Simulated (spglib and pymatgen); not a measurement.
SrLaB₁₂ in P4/mmm

Space group P4/mmm (No. 123); a = 4.1669 Å, b = 4.1669 Å, c = 8.3416 Å, α = 90.00°, β = 90.00°, γ = 90.00°

```tsv
atom	site	symmetry	x	y	z
Sr	1b	4/mmm	0.0000	0.0000	0.5000
La	1a	4/mmm	0.0000	0.0000	0.0000
B	8t	.m.	0.2014	0.5000	0.2493
B	2h	4mm	0.5000	0.5000	0.3988
B	2h	4mm	0.5000	0.5000	0.1001
```

Problem. Do the factor-group analysis of the Γ-point phonons.

Solution. Point group 4/mmm, 14 atoms in the primitive cell, 42 modes. Γ = 4A1g + A2g + 2B1g + B2g + 5Eg + A1u + 6A2u + B1u + 2B2u + 7Eu. Acoustic: A2u + Eu. IR active: 5A2u + 6Eu. Raman active: 4A1g + 2B1g + B2g + 5Eg. Silent: A2g + A1u + B1u + 2B2u. (Labels as in phonopy's character tables, standard setting.)

Problem. Which tensor components does the point group allow?

Solution. 
| Item | Result |
|---|---|
| Point group | 4/mmm |
| Centre of inversion | yes |
| Chiral (Sohncke) group | no |
| Spontaneous polarisation | forbidden |
| Dielectric tensor | 2 independent; non-zero ε11, ε22, ε33 |
| Piezoelectric tensor | all zero |
| Elastic tensor | 6 independent; non-zero C11, C12, C13, C22, C23, C33, C44, C55, C66 |

(Cartesian frame: a along x, b in the xy plane; Voigt indices.)

Structure: Materials Project mp-1218188, relaxed with DFT. Worked out with spglib and pymatgen to 0.01 Å.
